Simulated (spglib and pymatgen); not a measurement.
CsAlCuF₆: one structure

An unreduced description of a crystal follows.

```yaml
crystal:
  lattice:
    - [-0.22425, 5.52811, 13.39477]
    - [0.08507, -9.49812, -4.02174]
    - [5.10497, -11.46853, 0.73795]
  atoms:
    - { symbol: Al, position: [0.33101, 0.83843, 0.40696] }
    - { symbol: Al, position: [0.33101, 0.83843, 0.90696] }
    - { symbol: Al, position: [0.83101, 0.83843, 0.90696] }
    - { symbol: Al, position: [0.83101, 0.83843, 0.40696] }
    - { symbol: Cs, position: [0.08101, 0.69450, 0.67220] }
    - { symbol: Cs, position: [0.58101, 0.98236, 0.14172] }
    - { symbol: Cs, position: [0.58101, 0.72498, 0.64172] }
    - { symbol: Cs, position: [0.08101, 0.95188, 0.17220] }
    - { symbol: Cu, position: [0.08101, 0.85352, 0.88345] }
    - { symbol: Cu, position: [0.58101, 0.30650, 0.43047] }
    - { symbol: Cu, position: [0.08101, 0.37036, 0.38345] }
    - { symbol: Cu, position: [0.58101, 0.82334, 0.93047] }
    - { symbol: F, position: [0.85879, 0.60229, 0.03276] }
    - { symbol: F, position: [0.37839, 0.83284, 0.56138] }
    - { symbol: F, position: [0.37839, 0.62994, 0.06138] }
    - { symbol: F, position: [0.87839, 0.03354, 0.65778] }
    - { symbol: F, position: [0.85879, 0.87853, 0.53276] }
    - { symbol: F, position: [0.08101, 0.69180, 0.12836] }
    - { symbol: F, position: [0.35879, 0.18569, 0.22560] }
    - { symbol: F, position: [0.28363, 0.84402, 0.25254] }
    - { symbol: F, position: [0.58101, 0.31915, 0.13455] }
    - { symbol: F, position: [0.08101, 0.27433, 0.17937] }
    - { symbol: F, position: [0.08101, 0.04226, 0.62836] }
    - { symbol: F, position: [0.35879, 0.90945, 0.72560] }
    - { symbol: F, position: [0.78363, 0.44042, 0.65614] }
    - { symbol: F, position: [0.78363, 0.64332, 0.15614] }
    - { symbol: F, position: [0.58101, 0.63460, 0.18556] }
    - { symbol: F, position: [0.58101, 0.40253, 0.63455] }
    - { symbol: F, position: [0.08101, 0.35771, 0.67937] }
    - { symbol: F, position: [0.80323, 0.79833, 0.28116] }
    - { symbol: F, position: [0.80323, 0.07457, 0.78116] }
    - { symbol: F, position: [0.28363, 0.04692, 0.75254] }
    - { symbol: F, position: [0.87839, 0.23644, 0.15778] }
    - { symbol: F, position: [0.30323, 0.49117, 0.58832] }
    - { symbol: F, position: [0.58101, 0.98506, 0.68556] }
    - { symbol: F, position: [0.30323, 0.76741, 0.08832] }
```

Question: Determine the space group and list the independent atoms.

Answer: Orthorhombic, point group mmm, Pearson symbol oP36; the primitive cell holds 36 atoms. Sites, in one of the equivalent choices of origin:

Space group Pnma (No. 62); a = 7.193 Å, b = 7.204 Å, c = 10.315 Å, α = 90.00°, β = 90.00°, γ = 90.00°

```json
[
 {"atom": "Cs", "site": "4c", "symmetry": ".m.", "x": "0.4848", "y": "0.2500", "z": "0.1287"},
 {"atom": "Al", "site": "4a", "symmetry": "-1", "x": "0.0000", "y": "0.0000", "z": "0.0000"},
 {"atom": "Cu", "site": "4c", "symmetry": ".m.", "x": "0.2265", "y": "0.7500", "z": "0.2584"},
 {"atom": "F", "site": "4c", "symmetry": ".m.", "x": "0.0286", "y": "0.2500", "z": "0.6752"},
 {"atom": "F", "site": "4c", "symmetry": ".m.", "x": "0.4776", "y": "0.2500", "z": "0.4583"},
 {"atom": "F", "site": "8d", "symmetry": "1", "x": "0.1536", "y": "0.5278", "z": "0.1381"},
 {"atom": "F", "site": "8d", "symmetry": "1", "x": "0.2018", "y": "0.0474", "z": "0.8985"}
]
```

The structure is the DFT-relaxed one (GGA, GGA+U or r2SCAN) of Materials Project entry mp-510370. Analysis: spglib and pymatgen, 0.01 Å.
